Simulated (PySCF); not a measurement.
Gas-phase reaction: (CH3)3Si + CH3 + 2 CH3SiH3 → 3 ethylsilane

Energies from PySCF (xtb for GFN2), thermal terms from the rigid-rotor harmonic-oscillator model, ideal gas at 1 bar. † marks an energy on the PBE0/def2-TZVP geometry and frequencies; other levels use their own. MP2 and CCSD(T) freeze the core. 6-31G* has spherical d functions here. Open shells (unrestricted): (CH3)3Si (multiplicity 2), CH3 (multiplicity 2); the rest are closed-shell singlets. GFN2 has no spin-polarisation term. (CH3)3Si: computed as isolated molecules; such fragments, hydroxides, amides, oligomers or adducts are transient or little studied in the gas. MP2 isn't extrapolated to the basis-set limit. CCSD(T) isn't extrapolated to the basis-set limit.

```json
[
 {"level": "CCSD(T)/def2-SVP†", "ΔH°(298 K), kJ": "?"},
 {"level": "GFN2-xTB", "ΔH°(298 K), kJ": "?"},
 {"level": "HF/6-31G*", "ΔH°(298 K), kJ": "-147"},
 {"level": "HF/def2-TZVP†", "ΔH°(298 K), kJ": "-129"},
 {"level": "MP2/def2-TZVPP†", "ΔH°(298 K), kJ": "-228"},
 {"level": "PBE/def2-SVP", "ΔH°(298 K), kJ": "?"},
 {"level": "PBE0/def2-QZVP†", "ΔH°(298 K), kJ": "-207"},
 {"level": "PBE0/def2-SVP†", "ΔH°(298 K), kJ": "-236"},
 {"level": "r2SCAN/def2-TZVP†", "ΔH°(298 K), kJ": "?"},
 {"level": "ωB97M-V/def2-TZVP†", "ΔH°(298 K), kJ": "-233"},
 {"level": "ωB97X-V/def2-TZVP†", "ΔH°(298 K), kJ": "-239"}
]
```

Fill in the missing entries.


- CCSD(T)/def2-SVP†, ΔH°(298 K), kJ: -251
- GFN2-xTB, ΔH°(298 K), kJ: -468
- PBE/def2-SVP, ΔH°(298 K), kJ: -240
- r2SCAN/def2-TZVP†, ΔH°(298 K), kJ: -186
